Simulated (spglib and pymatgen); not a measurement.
Consider the following.

```cif
data_H4Ca6Sn2
_chemical_formula_sum 'Ca6 Sn2 H4'
_space_group_name_H-M_alt 'P 1'
_space_group_IT_number 1
_cell_length_a 7.22030
_cell_length_b 7.22030
_cell_length_c 5.23840
_cell_angle_alpha 90.000
_cell_angle_beta 90.000
_cell_angle_gamma 104.500
loop_
_space_group_symop_operation_xyz
  'x, y, z'
loop_
_atom_site_label
_atom_site_type_symbol
_atom_site_fract_x
_atom_site_fract_y
_atom_site_fract_z
_atom_site_occupancy
Ca1 Ca 0.88960 0.11040 0.25000 1
Ca2 Ca 0.11040 0.88960 0.75000 1
Ca3 Ca 0.40768 0.18646 0.25000 1
Ca4 Ca 0.59232 0.81354 0.75000 1
Ca5 Ca 0.18646 0.40768 0.75000 1
Ca6 Ca 0.81354 0.59232 0.25000 1
Sn1 Sn 0.69331 0.30669 0.75000 1
Sn2 Sn 0.30669 0.69331 0.25000 1
H1 H 0.15099 0.15099 0.00000 1
H2 H 0.84901 0.84901 0.00000 1
H3 H 0.84901 0.84901 0.50000 1
H4 H 0.15099 0.15099 0.50000 1
```

Task: Find the space group, the conventional cell and the occupied Wyckoff positions.

Result: Orthorhombic, point group mmm, Pearson symbol oS24; the primitive cell holds 12 atoms. Sites, in one of the equivalent choices of origin:

Space group Cmcm (No. 63); a = 8.841 Å, b = 11.418 Å, c = 5.238 Å, α = 90.00°, β = 90.00°, γ = 90.00°

```json
[
 {"atom": "Ca", "site": "4c", "symmetry": "m2m", "x": "0.0000", "y": "0.1104", "z": "0.2500"},
 {"atom": "Ca", "site": "8g", "symmetry": "..m", "x": "0.2029", "y": "0.3894", "z": "0.2500"},
 {"atom": "Sn", "site": "4c", "symmetry": "m2m", "x": "0.0000", "y": "0.6933", "z": "0.2500"},
 {"atom": "H", "site": "8e", "symmetry": "2..", "x": "0.1510", "y": "0.0000", "z": "0.0000"}
]
```

Structure: Materials Project mp-984605, relaxed with DFT. By spglib and pymatgen, symprec 0.01 Å.
